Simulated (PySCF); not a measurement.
Gas-phase reaction: SnHCl3 + 2 H ⇌ SnH2Cl2 + HCl

Energies from PySCF, thermal terms from the rigid-rotor harmonic-oscillator model, ideal gas at 1 bar. † marks an energy on the PBE0/def2-TZVP geometry and frequencies; other levels use their own. MP2 and CCSD(T) freeze the core. Open shells (unrestricted): H (multiplicity 2); the rest are closed-shell singlets. Sn: scalar-relativistic def2 core potential, no spin-orbit coupling. SnHCl3, SnH2Cl2: computed as isolated molecules; such fragments, hydroxides, amides, oligomers or adducts are transient or little studied in the gas. MP2 isn't extrapolated to the basis-set limit; its ΔH°(298 K) is -321.8 kJ in def2-SVP and -339.0 kJ in def2-TZVPP. CCSD(T) isn't extrapolated to the basis-set limit; its ΔH°(298 K) is -351.6 kJ in def2-SVP and -369.0 kJ in def2-TZVPP. The harmonic model lacks anharmonicity and excited electronic states, which grow with temperature; levels with a mode under 35 cm⁻¹ are left out. Soft modes under 120 cm⁻¹ make the harmonic entropy rough for SnHCl3, SnH2Cl2.

```
level                ΔE electronic, kJ  ΔH°(298 K), kJ  ΔS°(298 K), J/K  ΔG°(1600 K), kJ
-------------------  -----------------  --------------  ---------------  ---------------
CCSD(T)/def2-TZVPP†               -395            -369              -74             -223
M06-2X/def2-TZVP†                 -370            -345              -74             -198
MP2/def2-SVP†                     -347            -322              -74             -175
MP2/def2-TZVPP†                   -365            -339              -74             -193
PBE/def2-SVP                      -365            -341              -74             -194
PBE/def2-TZVP†                    -373            -348              -74             -201
PBE0/def2-QZVP†                   -378            -353              -74             -206
r2SCAN/def2-TZVP†                 -378            -352              -74             -206
LDA/def2-TZVP†                    -415            -389              -74             -243
```
ΔH° is lowest at LDA/def2-TZVP† and highest at MP2/def2-SVP†. No reference value is set beside these.
